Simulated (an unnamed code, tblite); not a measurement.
Bond stretch in SMILES C=CC (C₃H₆). The C1–C5 bond (C1 also carries H, H, H; C5 carries C, H) is pulled apart rigidly from the PBE0/def2-TZVP optimised geometry.

- MRCISD+Q = FIC MRCISD+Q on CASSCF(2,2)/cc-pVTZ, frozen core (unnamed code)
- UCCSD(T) = CCSD(T) on UHF/cc-pVTZ, frozen core run with the unnamed code
- GFN2-xTB, 300 K electronic temperature (tblite)

Energies are in kcal/mol, each relative to the lowest point of its own curve near equilibrium.

| R / Å | MRCISD+Q | UCCSD(T) | GFN2-xTB |
|---|---|---|---|
| 1.19 | 61.2 | 61.1 | 58.9 |
| 1.26 | 31.9 | 31.9 | 29.8 |
| 1.35 | 10.5 | 10.5 | 9.1 |
| 1.42 | 2.6 | 2.6 | 1.9 |
| 1.44 | 1.4 | 1.4 | 0.9 |
| 1.49 | 0.0 | 0.0 | 0.0 |
| 1.54 | 0.5 | 0.4 | 1.0 |
| 1.59 | 2.3 | 2.3 | 3.4 |
| 1.62 | 4.0 | 4.0 | 5.5 |
| 1.73 | 12.6 | 12.5 | 15.6 |
| 1.85 | 24.5 | 24.3 | 29.4 |
| 2.02 | 42.5 | 42.3 | 50.5 |
| 2.25 | 65.1 | 67.1 | 77.6 |
| 2.45 | 81.3 | 85.7 | 97.4 |
| 2.68 | 95.2 | 101.8 | 114.9 |
| 2.97 | 106.3 | 112.3 | 129.8 |
| 3.24 | 111.9 | 115.9 | 138.1 |
| 3.63 | 115.5 | 117.6 | 144.0 |
| 4.07 | 116.9 | 118.1 | 145.8 |
| 4.45 | 117.2 | 118.3 | 146.0 |
| 5.25 | 117.4 | 118.4 | 146.1 |

At the longest distance, 5.25 Å, GFN2-xTB lies highest above its minimum (146.1 kcal/mol) and MRCISD+Q lowest (117.4 kcal/mol).

The unrestricted determinant behind UCCSD(T) is spin-contaminated at 2.02 to 5.25 Å (<S²> up to 1.2, against 0.00 for a pure singlet).
